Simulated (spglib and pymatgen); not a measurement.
## Hf$_{2}$Pd in Fd-3m

Space group Fd-3m, origin choice 1 (No. 227); a = b = c = 12.435 Å, α = β = γ = 90.00°

```csv
atom,site,symmetry,x,y,z
Hf,16c,.-3m,0.1250,0.1250,0.1250
Hf,48f,2.mm,0.0000,0.0000,0.3140
Pd,32e,.3m,0.3427,0.3427,0.3427
```

Question: Do the factor-group analysis of the Γ-point phonons.

Answer: Point group m-3m, 24 atoms in the primitive cell, 72 modes. Γ = 2A1g + 2Eg + 3T1g + 5T2g + 3A2u + 3Eu + 7T1u + 4T2u. Acoustic: T1u. IR active: 6T1u. Raman active: 2A1g + 2Eg + 5T2g. Silent: 3T1g + 3A2u + 3Eu + 4T2u. (Labels as in phonopy's character tables, standard setting.)

The structure is the DFT-relaxed one (GGA, GGA+U or r2SCAN) of Materials Project entry mp-1190654. (spglib and pymatgen; tolerance 0.01 Å.)
